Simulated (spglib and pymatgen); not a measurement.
Space group Pnma (No. 62); a = 7.064 Å, b = 4.293 Å, c = 8.311 Å, α = β = γ = 90.00°

| atom | site | symmetry | x | y | z |
|---|---|---|---|---|---|
| Na | 4c | .m. | 0.1450 | 0.2500 | 0.4271 |
| Na | 4c | .m. | 0.0210 | 0.2500 | 0.8320 |
| S | 4c | .m. | 0.2531 | 0.2500 | 0.1123 |

**Question.** With the formal charges Na +1, S -2, give the electrostatic site potentials and the Ewald energy per formula unit.

**Answer.** Ewald energy -25.52 eV per Na2S (-2462 kJ/mol). Potentials: Na (4c at 0.145, 0.250, 0.427) -9.22 V, Na (4c at 0.021, 0.250, 0.832) -8.39 V, S (4c) 16.72 V (zero of potential: the cell average). This is the point-charge term alone, without repulsion, polarisation or covalency.

The structure is the DFT-relaxed one (GGA, GGA+U or r2SCAN) of Materials Project entry mp-556978. (spglib and pymatgen; tolerance 0.01 Å.)
